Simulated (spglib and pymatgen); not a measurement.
Total pair distribution g(r) of the ideal crystal, all pairs weighted alike, broadened by a Gaussian of σ = 0.08 Å:

(r (Å), g(r)): (2.0, 0.00); (2.1, 0.01); (2.2, 0.29); (2.3, 1.81); (2.4, 2.72); (2.5, 1.29); (2.6, 0.87); (2.7, 0.64); (2.8, 0.12); (2.9, 0.00); (3.0, 0.00); (3.1, 0.00); (3.2, 0.01); (3.3, 0.12); (3.4, 0.35); (3.5, 0.84); (3.6, 1.92); (3.7, 2.97); (3.8, 2.64); (3.9, 1.86); (4.0, 2.26); (4.1, 2.88); (4.2, 1.82); (4.3, 0.56); (4.4, 0.36); (4.5, 0.44); (4.6, 0.77); (4.7, 0.84); (4.8, 0.73); (4.9, 0.74); (5.0, 0.53); (5.1, 0.27); (5.2, 0.48); (5.3, 0.48); (5.4, 0.45); (5.5, 0.88); (5.6, 0.99); (5.7, 0.93); (5.8, 1.26); (5.9, 1.21); (6.0, 1.19)

Task: Pick the candidate that matches the pair distribution.
(A) Cs3Cu2Br5, Pnma (No. 62), a = 9.6831 Å, b = 11.0157 Å, c = 13.6225 Å, α = β = γ = 90.00°
(B) CsInBr3, P4mm (No. 99), a = b = 5.7740 Å, c = 5.7744 Å, α = β = γ = 90.00°
(C) CsPbBr3, I4/mcm (No. 140), a = b = 8.1981 Å, c = 12.0858 Å, α = β = γ = 90.00°
(D) Cs3Cu20Te13, Fm-3 (No. 202), a = b = c = 14.9156 Å, α = β = γ = 90.00°

Result: A, Cs3Cu2Br5, Pnma (No. 62), a = 9.6831 Å, b = 11.0157 Å, c = 13.6225 Å, α = β = γ = 90.00°

Other candidates: CsPbBr3, DFT-relaxed, Materials Project mp-1014168; Cs3Cu20Te13, DFT-relaxed, Materials Project mp-1194744; CsInBr3, DFT-relaxed, Materials Project mp-998323.

Structure: Materials Project mp-582423, relaxed with DFT. By spglib and pymatgen, symprec 0.01 Å.
